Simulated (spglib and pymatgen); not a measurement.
```
CELL_PARAMETERS angstrom
      4.22755     0.00000     0.00000
     -2.11378     3.66117     0.00000
      0.00000     0.00000    24.14733
ATOMIC_POSITIONS crystal
  Bi 0.66667 0.33333 0.46359
  Bi 0.33333 0.66667 0.53641
  Bi 0.66667 0.33333 0.71494
  Bi 0.33333 0.66667 0.28506
  Bi 0.00000 0.00000 0.87241
  Bi 0.00000 0.00000 0.12759
  Se 0.00000 0.00000 0.65121
  Se 0.00000 0.00000 0.34879
  Se 0.66667 0.33333 0.20733
  Se 0.33333 0.66667 0.79267
  Se 0.66667 0.33333 0.93466
  Se 0.33333 0.66667 0.06534
```

Give the reciprocal lattice vectors (with 2π) and the volume of the Brillouin zone.

rows in 1/Å:
```
1.4862  0.8581  0.0000
0.0000  1.7162  0.0000
0.0000  0.0000  0.2602
```

Zone volume 0.6637 Å⁻³.

How many irreducible k-points remain of a Γ-centred 9×9×2 mesh, with time reversal?

24 of 162.

The structure is the DFT-relaxed one (GGA, GGA+U or r2SCAN) of Materials Project entry mp-27902. Analysis: spglib and pymatgen, 0.01 Å.
